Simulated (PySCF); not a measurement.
Gas-phase reaction: 2 InCl + InH3 + 2 Cl2 → 3 InHCl2

Computed with PySCF and rigid-rotor harmonic-oscillator thermochemistry at 1 bar. † marks an energy on the PBE0/def2-TZVP geometry and frequencies; other levels use their own. MP2 and CCSD(T) freeze the core. All species are closed-shell singlets. In: scalar-relativistic def2 core potential, no spin-orbit coupling. InH3, InHCl2: computed as isolated molecules; such fragments, hydroxides, amides, oligomers or adducts are transient or little studied in the gas. MP2 isn't extrapolated to the basis-set limit. CCSD(T) isn't extrapolated to the basis-set limit.

PBE0/def2-TZVP gives ΔH°(298 K) = -636 kJ.

Task: What do CCSD(T)/def2-TZVPP†, MP2/def2-TZVPP†, ωB97X-V/def2-TZVP† give?

Result: CCSD(T)/def2-TZVPP†: -656 kJ; MP2/def2-TZVPP†: -677 kJ; ωB97X-V/def2-TZVP†: -678 kJ. For scale, ΔH°(298 K) is -636 kJ at this level, -656 kJ at ωB97M-V/def2-TZVP†, and runs from -758 to -451 kJ over the 18 levels computed († marks an energy on the PBE0/def2-TZVP geometry).
